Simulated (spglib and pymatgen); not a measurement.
```cif
data_P4Pd12
_chemical_formula_sum 'P4 Pd12'
_space_group_name_H-M_alt 'Pnma'
_space_group_IT_number 62
_space_group_name_Hall '-P 2ac 2n'
_cell_length_a 6.01737
_cell_length_b 7.46709
_cell_length_c 5.23039
_cell_angle_alpha 90.000
_cell_angle_beta 90.000
_cell_angle_gamma 90.000
loop_
_atom_site_label
_atom_site_type_symbol
_atom_site_symmetry_multiplicity
_atom_site_Wyckoff_symbol
_atom_site_fract_x
_atom_site_fract_y
_atom_site_fract_z
_atom_site_occupancy
P1 P 4 c 0.38135 0.25000 0.04069 1
Pd1 Pd 4 c 0.02758 0.25000 0.86901 1
Pd2 Pd 8 d 0.17326 0.06344 0.33515 1
```

**Question.** Which lines does a powder of this crystal give with Cu Kα1 radiation (λ = 1.54056 Å)?

**Answer.** Simulated powder pattern, Cu Kα1, λ = 1.54056 Å (kinematic, ideal powder, no thermal factors, no anomalous dispersion; the 30 strongest lines at most, above 1 %, up to 2θ = 90°):

| 2θ (°) | d (Å) | I/Imax (%) | hkl |
|---|---|---|---|
| 32.05 | 2.791 | 18 | (210) |
| 32.99 | 2.713 | 44 | (121) |
| 34.26 | 2.615 | 9.6 | (002) |
| 34.36 | 2.608 | 36 | (201) |
| 36.46 | 2.462 | 58 | (211) |
| 37.47 | 2.398 | 63 | (102) |
| 38.39 | 2.343 | 68 | (220) |
| 39.43 | 2.284 | 80 | (112) |
| 40.09 | 2.248 | 100 | (031) |
| 42.15 | 2.142 | 12 | (022) |
| 42.23 | 2.138 | 57 | (221) |
| 42.92 | 2.105 | 41 | (131) |
| 44.88 | 2.018 | 28 | (122) |
| 47.36 | 1.918 | 25 | (230) |
| 47.61 | 1.908 | 7.5 | (212) |
| 48.57 | 1.873 | 34 | (301) |
| 48.74 | 1.867 | 8.1 | (040) |
| 60.55 | 1.528 | 26 | (123) |
| 64.39 | 1.446 | 19 | (401) |
| 67.34 | 1.389 | 21 | (133) |
| 70.12 | 1.341 | 39 | (332) |
| 70.32 | 1.338 | 8.3 | (250) |
| 71.66 | 1.316 | 21 | (303) |
| 72.93 | 1.296 | 16 | (251)+(313) |
| 73.50 | 1.287 | 16 | (430) |
| 74.15 | 1.278 | 8.2 | (104) |
| 74.83 | 1.268 | 19 | (152) |
| 76.48 | 1.245 | 10 | (060) |
| 84.85 | 1.142 | 7.5 | (224) |
| 87.43 | 1.115 | 10 | (153) |

Structure: Materials Project mp-19879, relaxed with DFT. By spglib and pymatgen, symprec 0.01 Å.
